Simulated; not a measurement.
Records of electronic-structure calculations.

```cif
data_aus2
_symmetry_space_group_name_H-M 'P 1'
_symmetry_Int_Tables_number 1
_cell_length_a 3.5375
_cell_length_b 3.5375
_cell_length_c 29.6878
_cell_angle_alpha 90.000
_cell_angle_beta 90.000
_cell_angle_gamma 120.000
_cell_volume 321.74
loop_
_atom_site_label
_atom_site_type_symbol
_atom_site_fract_x
_atom_site_fract_y
_atom_site_fract_z
_atom_site_occupancy
Au1 Au 0.00000 0.00000 0.31905 1
S2 S 0.33333 0.66667 0.36381 1
S3 S 0.66667 0.33333 0.27429 1
_calc_subject 'Screened interactions in AuS2 (1T sheet)'
_calc_method 'DFT, LDA, plane waves, PAW (and 1 further level or step)'
_calc_program 'unnamed code'
_calc_settings_of_one_run 'cutoff 420 eV, 9×9×1 k-mesh, smearing width 0.08 eV, default PAW, coordination {"Au": "octahedral"}, magnetic state non-magnetic by constraint'
_calc_cost '2 runs, 6.3 min in all on 8 threads of Arm Neoverse V1, shared host (the runs of this entry)'
_calc_notes 'This run has no spin polarisation although its electron count is odd. The program’s warnings: xc potential rough in thin density. The structure was relaxed with LDA. Limits: no spin-orbit coupling. The bands cross the Fermi level under this constraint, which need not be the crystal’s state: magnetic order, correlation or a lattice distortion may open a gap. Spin-orbit coupling, which is strong for atoms this heavy, is left out.'
_calc_au_d_anion_p 'U 6.76 eV, U′ 5.78 eV, J 0.48 eV, bare V 16.4 eV'
_calc_method 'constrained RPA on non-magnetic LDA, 6×6×1 mesh, static; search for lower states off'
```

[Paths, hosts, dates, memory and timing lines, banners, echoed tables and standing remarks are left out of the program output.]

[Logs are printed without paths, hosts, clocks, repeated set-up lines and the standing remarks that a program may print on its own settings, such as how far it seeks lower states.]

[Runs of the session that timed out or met a known fault of the program may be left out.]

[Hosts, paths, dates, database ids (printed as entryN), source tags and the programs' standing remarks are cut or masked in the printed files.]
